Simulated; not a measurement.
# GeSe₂: a form to analyse

```cif
data_GeSe2
_chemical_formula_sum 'Ge1 Se2'
_space_group_name_H-M_alt 'P 1'
_space_group_IT_number 1
_cell_length_a 3.63029
_cell_length_b 3.63029
_cell_length_c 6.88152
_cell_angle_alpha 90.000
_cell_angle_beta 90.000
_cell_angle_gamma 120.000
loop_
_space_group_symop_operation_xyz
  'x, y, z'
loop_
_atom_site_label
_atom_site_type_symbol
_atom_site_fract_x
_atom_site_fract_y
_atom_site_fract_z
_atom_site_occupancy
Ge1 Ge 0.00000 0.00000 0.00000 1
Se1 Se 0.33333 0.66667 0.22041 1
Se2 Se 0.66667 0.33333 0.77959 1
```

Task: Reduce this cell to its standard setting and name the space group.

Result: Trigonal, point group -3m, Pearson symbol hP3, CdI2 type structure; the primitive cell holds 3 atoms. Sites, in one of the equivalent choices of origin:

Space group P-3m1 (No. 164); a = 3.6303 Å, b = 3.6303 Å, c = 6.8815 Å, α = 90.00°, β = 90.00°, γ = 120.00°

```json
[
 {"atom": "Ge", "site": "1a", "symmetry": "-3m.", "x": "0.0000", "y": "0.0000", "z": "0.0000"},
 {"atom": "Se", "site": "2d", "symmetry": "3m.", "x": "0.3333", "y": "0.6667", "z": "0.2204"}
]
```

The structure was relaxed: PBE, not spin-polarised, no dispersion term. The cell is a decorated prototype, which may or may not be a known phase. By spglib and pymatgen, symprec 0.01 Å.
